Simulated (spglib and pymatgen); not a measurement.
# SrYb₂O₄ in Pnma

Space group Pnma (No. 62); a = 9.8128 Å, b = 3.4721 Å, c = 11.9480 Å, α = β = γ = 90.00°

```tsv
atom	site	symmetry	x	y	z
Sr	4c	.m.	0.2497	0.2500	0.6571
Yb	4c	.m.	0.0761	0.2500	0.3913
Yb	4c	.m.	0.0851	0.2500	0.8948
O	4c	.m.	0.0775	0.2500	0.0848
O	4c	.m.	0.0107	0.7500	0.2777
O	4c	.m.	0.3677	0.2500	0.0199
O	4c	.m.	0.2859	0.2500	0.3183
```

**Question.** List all atoms of the conventional cell.

**Answer.** 28 atoms, in fractional coordinates:

```csv
atom,x,y,z
Sr,0.2497,0.2500,0.6571
Sr,0.2503,0.7500,0.1571
Sr,0.7497,0.2500,0.8429
Sr,0.7503,0.7500,0.3429
Yb,0.0761,0.2500,0.3913
Yb,0.4239,0.7500,0.8913
Yb,0.5761,0.2500,0.1087
Yb,0.9239,0.7500,0.6087
Yb,0.0851,0.2500,0.8948
Yb,0.4149,0.7500,0.3948
Yb,0.5851,0.2500,0.6052
Yb,0.9149,0.7500,0.1052
O,0.0775,0.2500,0.0848
O,0.4225,0.7500,0.5848
O,0.5775,0.2500,0.4152
O,0.9225,0.7500,0.9152
O,0.0107,0.7500,0.2777
O,0.4893,0.2500,0.7777
O,0.5107,0.7500,0.2223
O,0.9893,0.2500,0.7223
O,0.1323,0.7500,0.5199
O,0.3677,0.2500,0.0199
O,0.6323,0.7500,0.9801
O,0.8677,0.2500,0.4801
O,0.2141,0.7500,0.8183
O,0.2859,0.2500,0.3183
O,0.7141,0.7500,0.6817
O,0.7859,0.2500,0.1817
```

Structure: Materials Project mp-20248, relaxed with DFT. By spglib and pymatgen, symprec 0.01 Å.
